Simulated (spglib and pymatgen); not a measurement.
Simulated powder pattern, Cu Kα1, λ = 1.54056 Å (kinematic, ideal powder, no thermal factors, no anomalous dispersion; the 14 strongest lines at most, above 1 %, up to 2θ = 90°):

| 2θ (°) | I/Imax (%) |
|---|---|
| 10.53 | 30 |
| 21.46 | 100 |
| 28.34 | 11 |
| 31.48 | 16 |
| 33.07 | 85 |
| 33.28 | 19 |
| 37.80 | 36 |
| 45.47 | 46 |
| 51.09 | 46 |
| 51.59 | 14 |
| 56.50 | 13 |
| 58.23 | 12 |
| 65.71 | 13 |
| 73.65 | 10 |

### Question
Pick the candidate that matches the pattern.
(A) Ta3SBr7, Cm (No. 8), a = 12.3435 Å, b = 7.1249 Å, c = 8.9723 Å, α = γ = 90.00°, β = 132.89°
(B) CrSBr, Pmmn, origin choice 1 (No. 59), a = 3.5405 Å, b = 4.7555 Å, c = 8.3940 Å, α = β = γ = 90.00°
(C) RbCr5S8, C2/m (No. 12), a = 18.0103 Å, b = 3.4997 Å, c = 8.7648 Å, α = γ = 90.00°, β = 105.18°
(D) CrAuS2, R-3m, hexagonal axes (No. 166), a = b = 3.5412 Å, c = 21.3241 Å, α = β = 90.00°, γ = 120.00°

### Answer
B, CrSBr, Pmmn, origin choice 1 (No. 59), a = 3.5405 Å, b = 4.7555 Å, c = 8.3940 Å, α = β = γ = 90.00°

Other candidates: CrAuS2, DFT-relaxed, Materials Project mp-7113; Ta3SBr7, DFT-relaxed, Materials Project mp-31015; RbCr5S8, DFT-relaxed, Materials Project mp-7295.

Structure: Materials Project mp-22998, relaxed with DFT. By spglib and pymatgen, symprec 0.01 Å.
